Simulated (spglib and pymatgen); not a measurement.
Space group P-31c (No. 163); a = b = 6.8924 Å, c = 12.3946 Å, α = β = 90.00°, γ = 120.00°

```tsv
atom	site	symmetry	x	y	z
Na	4f	3..	0.3333	0.6667	0.0394
Na	2a	3.2	0.0000	0.0000	0.2500
In	2d	3.2	0.6667	0.3333	0.2500
Cl	12i	1	0.3630	0.0461	0.1283
```

Q: With the formal charges Na +1, In +3, Cl -1, give the electrostatic site potentials and the Ewald energy per formula unit.

A: Ewald energy -76.16 eV per Na3InCl6 (-7348 kJ/mol). Potentials: Na (4f) -9.23 V, Na (2a) -9.41 V, In (2d) -21.97 V, Cl (12i) 9.76 V (zero of potential: the cell average). This is the point-charge term alone, without repulsion, polarisation or covalency.

Structure: Materials Project mp-23503, relaxed with DFT. By spglib and pymatgen, symprec 0.01 Å.
